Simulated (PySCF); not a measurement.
Gas-phase reaction: Si2C + C3H3 (propargyl) + 2 CH3Cl ⇌ 2 SiH2Cl + C6H5 (phenyl)

Method: PySCF energies plus ideal-gas RRHO corrections (1 bar). S°(298 K) at PBE0/def2-TZVP differs from the NASA 1993 table for Si2C (+23 J/mol/K); whether the harmonic model or the table's entry is off was not settled. † marks an energy on the PBE0/def2-TZVP geometry and frequencies; other levels use their own. 6-31G* has spherical d functions here. Open shells (unrestricted): C3H3 (propargyl) (multiplicity 2), SiH2Cl (multiplicity 2), C6H5 (phenyl) (multiplicity 2); the rest are closed-shell singlets. B3LYP is the form with VWN-RPA correlation. SiH2Cl: computed as isolated molecules; such fragments, hydroxides, amides, oligomers or adducts are transient or little studied in the gas. The harmonic model lacks anharmonicity and excited electronic states, which grow with temperature; levels with a mode under 35 cm⁻¹ are left out. Warning, point group unlike the PBE0 one: Si2C (B3LYP/6-31G*).

ΔH° and ΔS° at 298 K: B3LYP/6-31G* -346 kJ, -168 J/K; B3LYP/def2-TZVP† -356 kJ, -175 J/K; BLYP/def2-TZVP† -318 kJ, -175 J/K.

Question: With the heat capacities included, give log10 K (1 bar) at 600, 1000, 1600, 1800, 2000 K from B3LYP/6-31G*, B3LYP/def2-TZVP†, BLYP/def2-TZVP†.

Answer: 
```tsv
T (K)	B3LYP/6-31G*	B3LYP/def2-TZVP†	BLYP/def2-TZVP†
600	21.3	21.8	18.5
1000	9.3	9.6	7.6
1600	2.7	2.9	1.6
1800	1.5	1.7	0.6
2000	0.6	0.7	-0.3
```
